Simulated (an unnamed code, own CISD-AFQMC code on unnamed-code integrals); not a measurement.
CH3BO, SMILES `B[C]O` (lower singlet) (charge 0, multiplicity 1). This singlet lies 0.87 eV below the relaxed triplet at the level frozen-core CCSD(T)/cc-pVTZ // PBE0-D3(BJ)/def2-TZVP (unnamed code).

Cartesian coordinates (Å):
```xyz
6

B     -0.9750    -0.0923     0.4053
C      0.3738    -0.1163     0.0991
O      1.5991    -0.2553    -0.1682
H     -1.7505    -0.1735    -0.5011
H     -1.2838     0.0420     1.5524
H      2.0363     0.5954    -0.3576
```
Charge 0, spin multiplicity 1.

Frozen-core correlation energies in cc-pVDZ at a geometry from PBE0-D3(BJ)/def2-TZVP, on an HF energy of -139.06577 Ha (<S^2> = 0.00). Wave-function levels are from the unnamed code, the walk from an own CISD-AFQMC code on the unnamed code integrals (time step 0.005/Ha, trial state from CCSD amplitudes, largest double 0.08).

| level | correlation energy (mHa) |
|---|---|
| MP2 | -390.4 |
| CCSD | -423.4 |
| CCSD(T) | -437.0 |
| CCSDT(Q) | -439.3 |

**Question.** What correlation energy does phaseless AFQMC give, and where does it lie among these levels?

**Answer.** -438.7 ± 0.3 mHa (one standard error). AFQMC minus each level: MP2 -48.3 mHa, CCSD -15.3 mHa, CCSD(T) -1.6 mHa, CCSDT(Q) +0.6 mHa.
